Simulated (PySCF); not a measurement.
CH6O2Si2, SMILES OC([SiH2][SiH3])=O.

Coordinates come from a ωB97X-D3(BJ)/def2-SVP optimisation. The values are those of a single conformer.

Level of theory: TDA-PBE/def2-SVPD in PySCF.

Vertical excitations. Isolated molecule, no solvent.

Computed excitation energies, oscillator strengths and character:
```tsv
state	energy (eV)	λ (nm)	f	main pairs
S1	4.70	264	0.008	HOMO→LUMO 99 %
S2	5.75	216	0.005	HOMO−1→LUMO 60 %, HOMO→LUMO+1 34 %
S3	5.89	211	0.038	HOMO→LUMO+1 54 %, HOMO−1→LUMO 32 %, HOMO→LUMO+4 8 %
S4	5.95	208	0.036	HOMO→LUMO+2 92 %
S5	5.99	207	0.017	HOMO→LUMO+3 90 %
S6	6.44	193	0.056	HOMO→LUMO+4 41 %, HOMO−3→LUMO 38 %, HOMO−2→LUMO 10 %
S7	6.53	190	0.090	HOMO→LUMO+5 59 %, HOMO−3→LUMO 21 %
S8	6.59	188	0.021	HOMO→LUMO+5 32 %, HOMO→LUMO+4 26 %, HOMO−3→LUMO 21 %, HOMO−4→LUMO 9 %
S9	6.66	186	0.018	HOMO−4→LUMO 86 %
S10	7.04	176	0.043	HOMO→LUMO+6 94 %
T1	4.10	302	0	HOMO→LUMO 99 %
T2	5.42	229	0	HOMO→LUMO+1 97 %
T3	5.46	227	0	HOMO−1→LUMO 79 %, HOMO−2→LUMO 17 %
T4	5.57	223	0	HOMO−2→LUMO 75 %, HOMO−1→LUMO 17 %
```
Triplets are in the Tamm–Dancoff approximation.
